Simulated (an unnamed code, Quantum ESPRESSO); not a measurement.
CdCo₃N (P1, 5 atoms in the cell) computed with different codes at matched settings

Self-consistent single point, at a second geometry (lattice scaled by 0.98). First geometry:

```
CdCo3N
1.0
    3.85504     0.00000     0.00000
    0.00000     3.85504     0.00000
    0.00000     0.00000     3.85504
Cd Co N
1 3 1
Cartesian
  0.01043   0.03215  -0.03762
  1.89385   1.91746   0.02130
 -0.00343   1.91443   1.94417
  1.92690  -0.00983   1.93191
  1.95480   1.92836   1.92281
```
Moments meant for the start (each program seeds them in its own way; μB, in the order of the atoms Cd Co Co Co N): 0.0 3.0 3.0 3.0 0.0.

Shared settings, as the unnamed code writes them: kpoints.mp_grid.grid = 4 4 4; scf.occupations.method = fermi_dirac; scf.occupations.width = 0.0073 Ry. Potentials and cutoffs stand in the table.

| code | model | ΔF from the first geometry (meV/atom) | pressure (GPa) | largest force (eV/Å) | size of the net moment (μB/atom) | cutoff |
|---|---|---|---|---|---|---|
| unnamed code | PBEsol, PAW files made with PBE | -16.9 | 2.01 | 0.662 | 0.65 | 30.9 Ry |
| Quantum ESPRESSO | PBEsol, GBRV 1.5 ultrasoft (PBESOL) pseudopotentials | -14.5 | 2.06 | 0.672 | 0.68 | 50 Ry |

For Quantum ESPRESSO (by 0.7 GPa) the energy change implies a higher mean pressure, against the two pressures, than for the other programs: a sign of finite-basis (Pulay) stress.

Size of the force on each atom (eV/Å): Sizes of forces hide their directions.

```
code                Cd1    Co2    Co3    Co4     N5
----------------  -----  -----  -----  -----  -----
unnamed           0.662  0.463  0.429  0.194  0.471
Quantum ESPRESSO  0.672  0.463  0.435  0.200  0.473
```

On the unnamed code's run: the magnetic order is the one reached from the typed start; others were not searched systematically.

The spread over the programs that give each value: ΔF from the first geometry within 2.4 meV/atom; pressure within 0.05 GPa; largest force within 0.010 eV/Å; size of the net moment within 0.03 μB/atom.

The unnamed code's pressure is given at a fixed set of plane waves, as the other plane-wave codes print theirs; with its correction for the finite basis it is 2.20 GPa.

The shared mesh is coarse (it stands for a supercell whose shortest vector is 15 Å), so the values are not converged in it.

The starting cell comes from a database of computed structures (which also holds hypothetical and non-ambient phases and stackings), without a prior relaxation at this level. Its atoms were displaced at random from the sites of space group no. 221. For this run, on top of that: lattice scaled by 0.98.

Keys are those of the unnamed code.
